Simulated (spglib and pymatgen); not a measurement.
Simulated powder pattern, Fe Kα, λ = 1.93735 Å (kinematic, ideal powder, no thermal factors, no anomalous dispersion; the 14 strongest lines at most, above 1 %, up to 2θ = 90°):

| 2θ (°) | I/Imax (%) |
|---|---|
| 27.03 | 18 |
| 28.92 | 13 |
| 30.73 | 9.5 |
| 39.99 | 17 |
| 47.75 | 69 |
| 52.39 | 92 |
| 55.73 | 15 |
| 56.79 | 100 |
| 57.86 | 45 |
| 59.91 | 7.4 |
| 73.58 | 5.3 |
| 83.59 | 15 |
| 83.64 | 6.4 |
| 89.03 | 14 |

Task: Pick the candidate that matches the pattern.
(A) TaCo2, P6₃/mmc (No. 194), a = b = 4.7864 Å, c = 7.7597 Å, α = β = 90.00°, γ = 120.00°
(B) TaAs, I4₁md (No. 109), a = b = 3.4436 Å, c = 11.7359 Å, α = β = γ = 90.00°
(C) TaN, P-6m2 (No. 187), a = b = 2.9399 Å, c = 2.8902 Å, α = β = 90.00°, γ = 120.00°
(D) TaS2, R-3m, hexagonal axes (No. 166), a = b = 3.3834 Å, c = 19.0542 Å, α = β = 90.00°, γ = 120.00°

Result: A, TaCo2, P6₃/mmc (No. 194), a = b = 4.7864 Å, c = 7.7597 Å, α = β = 90.00°, γ = 120.00°

Other candidates: TaN, DFT-relaxed, Materials Project mp-1459; TaS2, DFT-relaxed, Materials Project mp-555037; TaAs, DFT-relaxed, Materials Project mp-1936.

Structure: Materials Project mp-570430, relaxed with DFT. Analysis: spglib and pymatgen, 0.01 Å.
